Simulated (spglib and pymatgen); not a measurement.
Total pair distribution g(r) of the ideal crystal, all pairs weighted alike, broadened by a Gaussian of σ = 0.08 Å:

```
r (Å) | g(r)
      2.4 |  0.00
      2.5 |  0.04
      2.6 | ##### 0.82
      2.7 | ######################## 3.98
      2.8 | ############################## 4.95
      2.9 | ################### 3.10
      3.0 | ########## 1.68
      3.1 | ## 0.33
      3.2 | # 0.17
      3.3 | ###### 0.97
      3.4 | ########## 1.69
      3.5 | ########## 1.67
      3.6 | ####### 1.15
      3.7 | ### 0.43
      3.8 |  0.05
      3.9 |  0.00
      4.0 |  0.02
      4.1 | ## 0.37
      4.2 | ########## 1.61
      4.3 | ############# 2.18
      4.4 | ######### 1.53
      4.5 | #### 0.58
      4.6 |  0.07
      4.7 |  0.01
      4.8 | # 0.11
      4.9 | #### 0.59
      5.0 | ####### 1.20
      5.1 | ########### 1.78
      5.2 | ######### 1.56
      5.3 | ###### 1.02
      5.4 | ############## 2.32
      5.5 | ############### 2.50
      5.6 | ####### 1.16
      5.7 | ## 0.30
      5.8 | # 0.18
      5.9 | ### 0.55
      6.0 | ######## 1.28
```

Question: Which structure gives this pair distribution?
(A) PtSe2, P-3m1 (No. 164), a = b = 3.7173 Å, c = 5.8201 Å, α = β = 90.00°, γ = 120.00°
(B) HfPt, Cmcm (No. 63), a = 3.3697 Å, b = 10.3203 Å, c = 4.2631 Å, α = β = γ = 90.00°
(C) GePt, Pnma (No. 62), a = 5.7560 Å, b = 3.7300 Å, c = 6.1116 Å, α = β = γ = 90.00°
(D) HfPt3, P6₃/mmc (No. 194), a = b = 5.6630 Å, c = 9.2524 Å, α = β = 90.00°, γ = 120.00°

Answer: B, HfPt, Cmcm (No. 63), a = 3.3697 Å, b = 10.3203 Å, c = 4.2631 Å, α = β = γ = 90.00°

Other candidates: HfPt3, DFT-relaxed, Materials Project mp-11456; GePt, DFT-relaxed, Materials Project mp-542640; PtSe2, DFT-relaxed, Materials Project mp-1115.

Coordinates from mp-1007691 of the Materials Project (computed, not measured). (spglib and pymatgen; tolerance 0.01 Å.)
